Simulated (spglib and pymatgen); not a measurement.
```cif
data_C2Fe6
_chemical_formula_sum 'Fe6 C2'
_space_group_name_H-M_alt 'P6322'
_space_group_IT_number 182
_space_group_name_Hall 'P 6c 2c'
_cell_length_a 4.66193
_cell_length_b 4.66193
_cell_length_c 4.31827
_cell_angle_alpha 90.000
_cell_angle_beta 90.000
_cell_angle_gamma 120.000
loop_
_atom_site_label
_atom_site_type_symbol
_atom_site_symmetry_multiplicity
_atom_site_Wyckoff_symbol
_atom_site_fract_x
_atom_site_fract_y
_atom_site_fract_z
_atom_site_occupancy
Fe1 Fe 6 g 0.00000 0.31617 0.00000 1
C1 C 2 c 0.33333 0.66667 0.25000 1
```

Decompose the zone-centre vibrations into irreducible representations and say which are IR or Raman active.

Point group 622, 8 atoms in the primitive cell, 24 modes. Γ = A1 + 3A2 + 2B1 + 2B2 + 4E1 + 4E2. Acoustic: A2 + E1. IR active: 2A2 + 3E1. Raman active: A1 + 3E1 + 4E2. Silent: 2B1 + 2B2. (Labels as in phonopy's character tables, standard setting.)

Which tensor components does the point group allow?


- Point group: 622
- Centre of inversion: no
- Chiral (Sohncke) group: yes
- Spontaneous polarisation: forbidden
- Dielectric tensor: 2 independent; non-zero ε11, ε22, ε33
- Piezoelectric tensor: 1 independent; non-zero d14, d25
- Elastic tensor: 5 independent; non-zero C11, C12, C13, C22, C23, C33, C44, C55, C66

(Cartesian frame: a along x, b in the xy plane; Voigt indices.)

Structure: Materials Project mp-13154, relaxed with DFT. Worked out with spglib and pymatgen to 0.01 Å.
